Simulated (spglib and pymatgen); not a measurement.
Space group C2/m (No. 12); a = 14.791 Å, b = 8.474 Å, c = 9.894 Å, α = 90.00°, β = 122.95°, γ = 90.00°

```
atom  site  symmetry       x       y       z
----  ----  --------  ------  ------  ------
K       2a       2/m  0.0000  0.0000  0.0000
K       2c       2/m  0.5000  0.5000  0.5000
K       4i         m  0.1802  0.5000  0.0192
Si      8j         1  0.3023  0.1864  0.3237
Si      8j         1  0.0948  0.3128  0.2975
H       8j         1  0.4155  0.2682  0.2012
O       8j         1  0.3388  0.3001  0.2334
O       8j         1  0.4734  0.2465  0.1668
O       8j         1  0.1745  0.2117  0.2628
O       8j         1  0.1243  0.2805  0.4800
O       4i         m  0.1108  0.5000  0.2712
O       4i         m  0.3130  0.0000  0.2891
```

Problem. How many optical modes are there at Γ, of which symmetry, and which show in IR and Raman spectra?

Solution. Point group 2/m, 36 atoms in the primitive cell, 108 modes. Γ = 27Ag + 24Bg + 26Au + 31Bu. Acoustic: Au + 2Bu. IR active: 25Au + 29Bu. Raman active: 27Ag + 24Bg. Silent: none. (Labels as in phonopy's character tables, standard setting.)

The structure is the DFT-relaxed one (GGA, GGA+U or r2SCAN) of Materials Project entry mp-1201235. Worked out with spglib and pymatgen to 0.01 Å.
